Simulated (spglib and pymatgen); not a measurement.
Total pair distribution g(r) of the ideal crystal, all pairs weighted alike, broadened by a Gaussian of σ = 0.08 Å:

```
r (Å) | g(r)
      2.4 |  0.00
      2.5 |  0.02
      2.6 | ### 0.49
      2.7 | ############ 2.29
      2.8 | ############ 2.35
      2.9 | ##### 0.95
      3.0 | ### 0.58
      3.1 | ####### 1.29
      3.2 | ############################ 5.36
      3.3 | ############################## 5.71
      3.4 | ######## 1.45
      3.5 |  0.09
      3.6 | # 0.10
      3.7 | ## 0.34
      3.8 | # 0.26
      3.9 |  0.04
      4.0 |  0.00
      4.1 |  0.00
      4.2 |  0.03
      4.3 | ## 0.37
      4.4 | ###### 1.16
      4.5 | ###### 1.22
      4.6 | ######### 1.69
      4.7 | ####### 1.34
      4.8 | ## 0.33
      4.9 | ### 0.57
      5.0 | #### 0.80
      5.1 | # 0.24
      5.2 |  0.08
      5.3 | #### 0.70
      5.4 | ######### 1.79
      5.5 | ########### 2.11
      5.6 | ################### 3.53
      5.7 | #################### 3.86
      5.8 | ####### 1.33
      5.9 | ### 0.55
      6.0 | ### 0.52
```

Problem. To which candidate does the pair distribution belong?
(A) GdB2Rh3, P6/mmm (No. 191), a = b = 5.3985 Å, c = 3.1411 Å, α = β = 90.00°, γ = 120.00°
(B) GdIn5Rh, P4/mmm (No. 123), a = b = 4.6459 Å, c = 7.4723 Å, α = β = γ = 90.00°
(C) Gd(SiRh)2, I4/mmm (No. 139), a = b = 4.0542 Å, c = 10.0127 Å, α = β = γ = 90.00°

Solution. B, GdIn5Rh, P4/mmm (No. 123), a = b = 4.6459 Å, c = 7.4723 Å, α = β = γ = 90.00°

Other candidates: GdB2Rh3, DFT-relaxed, Materials Project mp-22117; Gd(SiRh)2, DFT-relaxed, Materials Project mp-21240.

Coordinates from mp-1206181 of the Materials Project (computed, not measured). Analysis: spglib and pymatgen, 0.01 Å.
